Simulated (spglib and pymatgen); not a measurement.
The cell below is in an arbitrary setting: basis, origin, orientation and order of atoms are not standard.

```yaml
crystal:
  lattice:
    - [5.10012, 0.00000, 5.10012]
    - [0.00000, 5.10012, 5.10012]
    - [-5.10012, -5.10012, 0.00000]
  atoms:
    - { symbol: Al, position: [0.62850, 0.84201, 0.36106] }
    - { symbol: Al, position: [0.12850, 0.34201, 0.86106] }
    - { symbol: C, position: [0.37850, 0.59201, 0.61106] }
    - { symbol: C, position: [0.87850, 0.09201, 0.11106] }
    - { symbol: Nd, position: [0.12850, 0.84201, 0.86106] }
    - { symbol: Nd, position: [0.62850, 0.34201, 0.36106] }
    - { symbol: Nd, position: [0.62850, 0.34201, 0.86106] }
    - { symbol: Nd, position: [0.12850, 0.34201, 0.36106] }
    - { symbol: Nd, position: [0.12850, 0.84201, 0.36106] }
    - { symbol: Nd, position: [0.62850, 0.84201, 0.86106] }
```

Problem. Reduce this cell to its standard setting and name the space group.

Solution. Cubic, point group m-3m, Pearson symbol cP5, anti-perovskite structure; the primitive cell holds 5 atoms. Sites, in one of the equivalent choices of origin:

Space group Pm-3m (No. 221); a = 5.100 Å, b = 5.100 Å, c = 5.100 Å, α = 90.00°, β = 90.00°, γ = 90.00°

```json
[
 {"atom": "Nd", "site": "3c", "symmetry": "4/mm.m", "x": "0.0000", "y": "0.5000", "z": "0.5000"},
 {"atom": "Al", "site": "1a", "symmetry": "m-3m", "x": "0.0000", "y": "0.0000", "z": "0.0000"},
 {"atom": "C", "site": "1b", "symmetry": "m-3m", "x": "0.5000", "y": "0.5000", "z": "0.5000"}
]
```

Coordinates from mp-571330 of the Materials Project (computed, not measured). Analysis: spglib and pymatgen, 0.01 Å.
